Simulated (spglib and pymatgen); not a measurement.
Simulated powder pattern, Fe Kα, λ = 1.93735 Å (kinematic, ideal powder, no thermal factors, no anomalous dispersion; the 14 strongest lines at most, above 1 %, up to 2θ = 90°):

| 2θ (°) | I/Imax (%) |
|---|---|
| 38.52 | 47 |
| 39.62 | 35 |
| 40.40 | 66 |
| 41.64 | 100 |
| 41.87 | 73 |
| 44.37 | 38 |
| 44.49 | 76 |
| 44.92 | 76 |
| 47.29 | 38 |
| 49.72 | 49 |
| 50.39 | 34 |
| 51.51 | 43 |
| 53.17 | 31 |
| 64.09 | 40 |

Pick the candidate that matches the pattern.
(A) LuIn, P4/mmm (No. 123), a = b = 3.4415 Å, c = 4.1625 Å, α = β = γ = 90.00°
(B) Lu3Ir, Pnma (No. 62), a = 7.1614 Å, b = 9.0309 Å, c = 6.2351 Å, α = β = γ = 90.00°
(C) Lu5Ir3, P6₃/mcm (No. 193), a = b = 8.1658 Å, c = 6.0826 Å, α = β = 90.00°, γ = 120.00°
(D) Ge4Ir, P3₁21 (No. 152), a = b = 6.2347 Å, c = 7.8000 Å, α = β = 90.00°, γ = 120.00°

B, Lu3Ir, Pnma (No. 62), a = 7.1614 Å, b = 9.0309 Å, c = 6.2351 Å, α = β = γ = 90.00°

Other candidates: LuIn, DFT-relaxed, Materials Project mp-1207089; Ge4Ir, DFT-relaxed, Materials Project mp-489; Lu5Ir3, DFT-relaxed, Materials Project mp-1105600.

Coordinates from mp-1189562 of the Materials Project (computed, not measured). Analysis: spglib and pymatgen, 0.01 Å.
